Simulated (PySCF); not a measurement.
Gas-phase reaction: 2 H3SiSiCl3 = 3 SiCl2 + 5 H + SiH

Energies from PySCF, thermal terms from the rigid-rotor harmonic-oscillator model, ideal gas at 1 bar. † marks an energy on the PBE0/def2-TZVP geometry and frequencies; other levels use their own. MP2 freezes the core. 6-31G* has spherical d functions here. Open shells (unrestricted): H (multiplicity 2), SiH (multiplicity 2); the rest are closed-shell singlets. Spin-orbit splitting is ignored; it lowers the true energy and changes the entropy of SiH. B3LYP is the form with VWN-RPA correlation. H3SiSiCl3: computed as isolated molecules; such fragments, hydroxides, amides, oligomers or adducts are transient or little studied in the gas. MP2 isn't extrapolated to the basis-set limit.

```csv
level,"ΔH°(298 K), kJ"
B3LYP/6-31G*,1782
MP2/def2-SVP†,[?]
PBE0/def2-QZVP†,1829
PBE0/def2-SVP†,[?]
PBE0/def2-TZVP,1830
```

Question: Some entries are withheld; supply them.

Answer: 
- MP2/def2-SVP†, ΔH°(298 K), kJ: 1774
- PBE0/def2-SVP†, ΔH°(298 K), kJ: 1825
